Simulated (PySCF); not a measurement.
CF₃I, charge +1, multiplicity 2. Atoms are numbered in the order given.

```xyz
5

F     -1.7185    -1.2316     0.0000
C     -1.3789    -0.0003     0.0000
F     -1.6763     0.6255    -1.0761
F     -1.6763     0.6255     1.0761
I      1.0172    -0.0033     0.0000
```
Charge +1, spin multiplicity 2.

Coordinates come from a PBE0-D3(BJ)/def2-SVP optimisation. A frequency run showed that this geometry is not a minimum. The spin state was assumed, not searched. The def2 effective core potentials stand for the cores of I; spin–orbit coupling is left out.

Level of theory: PBE/def2-TZVP run with PySCF.

Computed frontier levels, dipole moment and polarisability:
The α spin, highest occupied and lowest empty level is -13.70 and -9.67 eV and the β spin, highest occupied and lowest empty level comes out as -13.37 and -13.22 eV. The dipole moment about the centre of nuclear charge is 0.51 D, the mean static polarisability comes out as 43.1 bohr³ (6.38 Å³) and the polarisability, principal values is 33.2, 34.4, 61.6 bohr³. The ⟨S²⟩ comes out as 0.754 (pure state 0.75).
